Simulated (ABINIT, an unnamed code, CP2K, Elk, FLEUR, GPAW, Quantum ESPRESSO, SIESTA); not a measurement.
## One structure in several programs: SrTe (Fm-3m, 2 atoms in the cell)

Self-consistent single point.

```
CELL_PARAMETERS angstrom
      0.00000     3.33599     3.33599
      3.33599     0.00000     3.33599
      3.33599     3.33599     0.00000
ATOMIC_POSITIONS crystal
  Sr 0.00000 0.00000 0.00000
  Te 0.50000 0.50000 0.50000
```

All programs got the same cell, k-point mesh and kind of occupations (in the unnamed code's words: kpoints.mp_grid.grid = 9 9 9; scf.occupations.method = fermi_dirac; scf.occupations.width = 0.0007 Ry); potentials, basis and cutoffs are each program's usual ones.

```
code                                                                                                                                model  pressure (GPa)  gap on the mesh (eV)  k-points           cutoff
----------------  -----------------------------------------------------------------------------------------------------------------------  --------------  --------------------  --------  ---------------
GPAW                                                                                         PBE, GPAW PAW datasets PBE (gpaw-data 1.0.1)            0.81                 1.783        35           600 eV
Elk                                        PBE, all-electron FP-LAPW, Elk's shipped species files, APW+lo basis with extra local orbitals               –                 1.763        35         rgkmax 8
FLEUR                                                                        PBE, all-electron FLAPW (FLEUR), scalar-relativistic valence               –                 1.764        35  Kmax 3.8 1/bohr
ABINIT                                                           PBE, norm-conserving pseudopotentials (PseudoDojo nc-sr-05 PBE standard)            0.67                 1.767        35            82 Ry
SIESTA            GGA PBE, numerical atomic orbitals DZP, PseudoDojo PBE standard norm-conserving potentials (rewritten from UPF to PSML)            2.22                 2.805       365      grid 300 Ry
Quantum ESPRESSO                                                                        PBE, SSSP 1.1.2 efficiency (PBE) pseudopotentials            0.70                 1.724        35            40 Ry
unnamed                                                                                                            PBE, default PAW files            0.69                 1.764        35          30.9 Ry
CP2K                                                              PBE, GPW, DZVP-MOLOPT-SR-GTH basis, GTH-PBE potentials (GTH_POTENTIALS)            0.86                 2.130       365      grid 500 Ry
```

A dash marks a value that a program does not give, or that is left out as unsure.

Gaps are read on the mesh.

The spread over the programs that give each value: pressure within 1.55 GPa; gap on the mesh within 1.081 eV.

The starting cell has typed, rounded lattice constants, without a prior relaxation at this level. Its lattice was rescaled by a random factor within 2.5 % of one. On the unnamed code's run: Spin-orbit coupling is off.

### Question
Why do the programs differ, and what cannot be compared?

### Answer
Differences of this kind can come from the potentials, where these differ, and from what each basis and cutoff leave unconverged. The valence holds different numbers of electrons (GPAW 16, FLEUR 26, ABINIT 26, SIESTA 26, Quantum ESPRESSO 16, the unnamed code 26, CP2K 16). The zero of total energies and Fermi levels follows the potentials and each program's conventions, so they are not compared here. SIESTA and CP2K use small atom-centred bases, whose incompleteness enters pressures, forces and empty levels differently from a plane-wave cutoff. Elk and FLEUR treat all electrons, but the usual bases taken here (sphere radii, linearisation, local orbitals, empty states) were not tested for convergence, so the values are no reference for the others. The unnamed code's pressure is given at a fixed set of plane waves, as the other plane-wave codes print theirs. The unnamed code's smearing width was typed in Ry to four decimals, so it matches the others to a few per cent. The programs reduce the same mesh by symmetry to different extents, which changes the work and not the result. In the pressure, SIESTA (by 1.53) lies more than 1 GPa from the median of the plane-wave programs. In the gap, SIESTA (by 1.039) and CP2K (by 0.365) lie more than 0.12 eV from the median of the plane-wave programs.

Keys are those of the unnamed code.
